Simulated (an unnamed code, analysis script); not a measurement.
## Easy axis and orbital moments of a NiHO2 monolayer: cost of one run

unnamed code; unnamed-code DFT on spinors with self-consistent spin-orbit coupling, moments typed along an axis; PBEsol+U, PAW set soft_1; PAW set soft_1. The cell holds 4 atoms.

Input file input.yaml:

```yaml
crystal:
  lattice:
    - [2.978559, 0.0, 0.0]
    - [-1.48928, 2.579508, 0.0]
    - [0.0, 0.0, 17.990392]
  atoms:
    - { symbol: Ni, position: [0.666667, 0.333333, 0.472014], spin: 1.37, spin_axis: [0.0, 0.0, 1.0] }
    - { symbol: O, position: [0.0, 0.0, 0.416889] }
    - { symbol: O, position: [0.333333, 0.666667, 0.528454] }
    - { symbol: H, position: [0.333333, 0.666667, 0.583111] }
kpoints:
  mp_grid: { grid: [21, 21, 1] }
hamiltonian:
  xc: pbesol
  hubbard:
    projectors: ortho-atomic
    sites: [{ species: Ni, l: d, u_eff: 6.0 }]
  noncollinear_xc: locally_collinear
  pseudopotentials: { kind: paw_fr, paw: { folder: soft_1 }, xc_functional: pbe }
scf:
  occupations: { method: fermi_dirac, width: 0.02 }
  max_iter: 120
  convergence: { dr2_threshold: 1.0e-08 }
basis:
  ecutwfc: 420.0
magnetization:
  noncollinear: true
  spin_orbit: true
output:
  hubbard: { sites: [{ species: Ni, l: d }] }
```

Launch:

```console
dft run input.yaml --threads 1 --pin off --max-ram 2048MiB --backend cpu --events-out ev --progress --plain --runs-dir out
```

For reference, a run of the same kind (4 atoms, 40 k-points, 40 bands, 2,629 plane waves and two-component spinors; 27 SCF cycles) took 3.1 min and 1 GiB on the same hardware.

What time and memory should one allow on 1 thread of Arm Neoverse V2, shared host?

A cutoff of 420 eV is a sphere of radius 10.5 Å⁻¹, so a cell of 138 Å³ holds about V·G³/6π² = 2,701 plane waves. Symmetry cuts the 21×21×1 mesh from 441 to 85 points. The run has 85 k-points, 40 bands, 2,629 plane waves and two-component spinors. Taking the work of a cycle as k-points × spins × bands × plane waves, that is 2.1 times the reference, or 6.5 min at the reference's 27 cycles. The run needed 23 SCF cycles, which makes it about 5.6 min. One copy of the wavefunctions takes 0.27 GiB at 16 bytes a coefficient, against 0.13 GiB in the reference; grids, projectors and work arrays come on top. Measured: about 4.9 min, with a peak of 1.3 GiB. The estimate holds within 25 %.

[Logs and program files are shortened in this print: banners, set-up blocks, solver, clock and traceback lines can be left out without a mark of their own.]

[Logs are printed without paths, hosts, clocks, repeated set-up lines and the standing remarks that a program may print on its own settings, such as how far it seeks lower states.]

[Hosts, paths, dates, database ids (printed as entryN), source tags and the programs' standing remarks are cut or masked in the printed files.]
